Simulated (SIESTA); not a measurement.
Worked example: self-consistent single point of CdTe (R3m, 2 atoms in the cell) in SIESTA.

Computed with GGA PBE, numerical atomic orbitals DZ, PseudoDojo PBE standard norm-conserving potentials (rewritten from UPF to PSML) (SIESTA).

```yaml
crystal:
  lattice:
    - [0.00000, 3.24972, 3.24972]
    - [3.24972, 0.00000, 3.24972]
    - [3.24972, 3.24972, 0.00000]
  atoms:
    - { symbol: Cd, position: [0.00444, 0.00444, 0.00444] }
    - { symbol: Te, position: [0.25000, 0.25000, 0.25000] }
```

Reference input (self-consistent single point, DFT, GGA PBE, numerical atomic orbitals TZP, PseudoDojo PBE standard norm-conserving potentials (rewritten from UPF to PSML)): XC.functional = GGA; XC.authors = PBE; potentials = PseudoDojo PBE standard; PAO.BasisSize = TZP; PAO.EnergyShift = 0.01 Ry; MeshCutoff = 300 Ry; kgrid.MonkhorstPack = 3 3 3; OccupationFunction = FD; ElectronicTemperature = 0.05 eV; MaxSCFIterations = 150; SCF.Mixer.Method = Broyden; SCF.Mixer.Weight = 0.2. This run's input differs from it in these lines:

```diff
@@ -24,3 +24,3 @@
 XC.authors                   PBE
-PAO.BasisSize                TZP
+PAO.BasisSize                DZ
 PAO.EnergyShift              0.01 Ry
```

Output (repeated stretches shortened):

```
        iscf     Eharris(eV)        E_KS(eV)     FreeEng(eV)     dDmax    Ef(eV) dHmax(eV)
   scf:    1    -7608.684759    -7615.376412    -7615.376414  1.251179 -2.554834  9.731660
   scf:    2    -7617.212040    -7616.358330    -7616.358336  0.206635 -2.674302  5.809053
   scf:    3    -7617.144053    -7616.879812    -7616.880012  0.275962 -2.786657  0.302870
   scf:    4    -7616.880170    -7616.880066    -7616.880309  0.006724 -2.816780  0.280390
   scf:    5    -7616.881393    -7616.880889    -7616.881177  0.016935 -2.906021  0.050937
   [... 3 lines left out ...]
   scf:    9    -7616.880932    -7616.880931    -7616.881216  0.000309 -2.907859  0.007365
   scf:   10    -7616.880931    -7616.880931    -7616.881217  0.000342 -2.908301  0.000526
   scf:   11    -7616.880932    -7616.880931    -7616.881217  0.000054 -2.908208  0.000188
   scf:   12    -7616.880932    -7616.880931    -7616.881217  0.000009 -2.908195  0.000150
SCF Convergence by DM+H criterion
max |DM_out - DM_in|         :     0.0000092598
max |H_out - H_in|      (eV) :     0.0001504242
SCF cycle converged after 12 iterations

Using DM_out to compute the final energy and forces

siesta: E_KS(eV) =            -7616.8809

siesta: E_KS - E_eggbox =     -7616.8809

siesta: Atomic forces (eV/Ang):
     1   -0.152536   -0.152536   -0.152537
     2    0.152234    0.152234    0.152234
   Tot   -0.000302   -0.000302   -0.000302
   Max    0.152537
   Res    0.152385    sqrt( Sum f_i^2 / 3N )
   Max    0.152537    constrained

Stress tensor Voigt[x,y,z,yz,xz,xy] (kbar):      -35.77      -35.77      -35.77       -5.94       -5.94       -5.94
(Free)E + p*V (eV/cell)    -7615.3487
Target enthalpy (eV/cell)    -7616.8812

siesta: Program's energy decomposition (eV):
siesta: FreeEng =     -7616.881217

   [... lines left out ...]
siesta:    -0.022327   -0.003707   -0.003707
siesta:    -0.003707   -0.022327   -0.003707
siesta:    -0.003707   -0.003707   -0.022327

siesta: Cell volume =         68.638507 Ang**3

siesta: Pressure (static):
siesta:                Solid            Molecule  Units
siesta:           0.00024317          0.00020458  Ry/Bohr**3
siesta:           0.02232721          0.01878393  eV/Ang**3
siesta:          35.77213738         30.09517832  kBar
```

The run converged in 12 iterations. Against the reference run the pressure goes from 1.28 to 3.58 GPa, the largest force goes from 0.291 to 0.264 eV/Å and the gap on the mesh goes from 0.791 to 0.555 eV.

The starting cell has typed, rounded lattice constants, without a prior relaxation at this level. Its lattice was rescaled by up to half a per cent. One atom was moved a little off its site on purpose. Spin-orbit coupling is off. Values carry the incompleteness of an atom-centred basis.
